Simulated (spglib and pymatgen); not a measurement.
# SrSeO3 in Pnma

Space group Pnma (No. 62); a = 12.5197 Å, b = 5.4764 Å, c = 4.4702 Å, α = 90.00°, β = 90.00°, γ = 90.00°

```tsv
atom	site	symmetry	x	y	z
Sr	4c	.m.	0.1500	0.7500	0.0269
Se	4c	.m.	0.0785	0.2500	0.4971
O	8d	1	0.1645	0.0096	0.5322
O	4c	.m.	0.0550	0.2500	0.1212
```

All O atoms are moved by 0.15 Å along [100], the rest is kept.

Q: What space group results, and how do the sites split?

A: Orthorhombic, point group mm2 (order 4, from 8), Pearson symbol oP20. Sites in one of the equivalent settings:

Space group Pmc2₁ (No. 26); a = 5.4764 Å, b = 4.4702 Å, c = 12.5197 Å, α = β = γ = 90.00°

```
atom  site  symmetry       x       y       z
----  ----  --------  ------  ------  ------
Sr      2b       m..  0.5000  0.2231  0.3500
Sr      2a       m..  0.0000  0.7231  0.1500
Se      2b       m..  0.5000  0.2529  0.0785
Se      2a       m..  0.0000  0.2471  0.9215
O       4c         1  0.2596  0.2178  0.1765
O       4c         1  0.2404  0.7178  0.3475
O       2b       m..  0.5000  0.6288  0.0670
O       2a       m..  0.0000  0.1288  0.4570
```

Structure: Materials Project mp-555098, relaxed with DFT. Analysis: spglib and pymatgen, 0.01 Å.
